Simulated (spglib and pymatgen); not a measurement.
**SiO2 in P2₁3**

Space group P2₁3 (No. 198); a = 7.0818 Å, b = 7.0818 Å, c = 7.0818 Å, α = 90.00°, β = 90.00°, γ = 90.00°

| atom | site | symmetry | x | y | z |
|---|---|---|---|---|---|
| Si | 4a | .3. | 0.0220 | 0.0220 | 0.0220 |
| Si | 4a | .3. | 0.2832 | 0.2832 | 0.2832 |
| O | 12b | 1 | 0.1635 | 0.4606 | 0.3608 |
| O | 4a | .3. | 0.1524 | 0.1524 | 0.1524 |

All Si atoms are moved by 0.15 Å along [111], the rest is kept.

### Question
What space group results, and how do the sites split?

### Answer
Trigonal, point group 3 (order 3, from 12), Pearson symbol hR24. (No energy is implied.) Sites in one of the equivalent settings:

Space group R3, hexagonal axes (No. 146); a = 10.015 Å, b = 10.015 Å, c = 12.266 Å, α = 90.00°, β = 90.00°, γ = 120.00°

```json
[
 {"atom": "Si", "site": "9b", "symmetry": "1", "x": "0.5294", "y": "0.0147", "z": "0.0049"},
 {"atom": "Si", "site": "3a", "symmetry": "3.", "x": "0.0000", "y": "0.0000", "z": "0.0342"},
 {"atom": "Si", "site": "9b", "symmetry": "1", "x": "0.4778", "y": "0.0222", "z": "0.2511"},
 {"atom": "Si", "site": "3a", "symmetry": "3.", "x": "0.0000", "y": "0.0000", "z": "0.2955"},
 {"atom": "O", "site": "9b", "symmetry": "1", "x": "0.0909", "y": "0.3847", "z": "0.2456"},
 {"atom": "O", "site": "9b", "symmetry": "1", "x": "0.5251", "y": "0.0747", "z": "0.1140"},
 {"atom": "O", "site": "9b", "symmetry": "1", "x": "0.1323", "y": "0.1648", "z": "0.3283"},
 {"atom": "O", "site": "9b", "symmetry": "1", "x": "0.5244", "y": "0.1729", "z": "0.3121"},
 {"atom": "O", "site": "3a", "symmetry": "3.", "x": "0.0000", "y": "0.0000", "z": "0.1524"},
 {"atom": "O", "site": "9b", "symmetry": "1", "x": "0.0650", "y": "0.6301", "z": "0.2825"}
]
```

Coordinates from mp-8059 of the Materials Project (computed, not measured). (spglib and pymatgen; tolerance 0.01 Å.)
